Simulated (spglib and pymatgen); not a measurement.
Space group P6/mmm (No. 191); a = b = 4.933 Å, c = 10.852 Å, α = β = 90.00°, γ = 120.00°

```tsv
atom	site	symmetry	x	y	z
Y	2e	6mm	0.0000	0.0000	0.3283
Y	1a	6/mmm	0.0000	0.0000	0.0000
Ni	6i	2mm	0.5000	0.5000	0.1338
Ni	4h	3m.	0.3333	0.6667	0.3183
Ni	3g	mmm	0.5000	0.5000	0.5000
B	2c	-6m2	0.3333	0.6667	0.0000
```

Q: Generate every atomic position in the conventional cell.

A: 18 atoms, in fractional coordinates:

```csv
atom,x,y,z
Y,0.0000,0.0000,0.3283
Y,0.0000,0.0000,0.6717
Y,0.0000,0.0000,0.0000
Ni,0.0000,0.5000,0.1338
Ni,0.0000,0.5000,0.8662
Ni,0.5000,0.0000,0.1338
Ni,0.5000,0.0000,0.8662
Ni,0.5000,0.5000,0.1338
Ni,0.5000,0.5000,0.8662
Ni,0.3333,0.6667,0.3183
Ni,0.3333,0.6667,0.6817
Ni,0.6667,0.3333,0.3183
Ni,0.6667,0.3333,0.6817
Ni,0.0000,0.5000,0.5000
Ni,0.5000,0.0000,0.5000
Ni,0.5000,0.5000,0.5000
B,0.3333,0.6667,0.0000
B,0.6667,0.3333,0.0000
```

Structure: Materials Project mp-567863, relaxed with DFT. By spglib and pymatgen, symprec 0.01 Å.
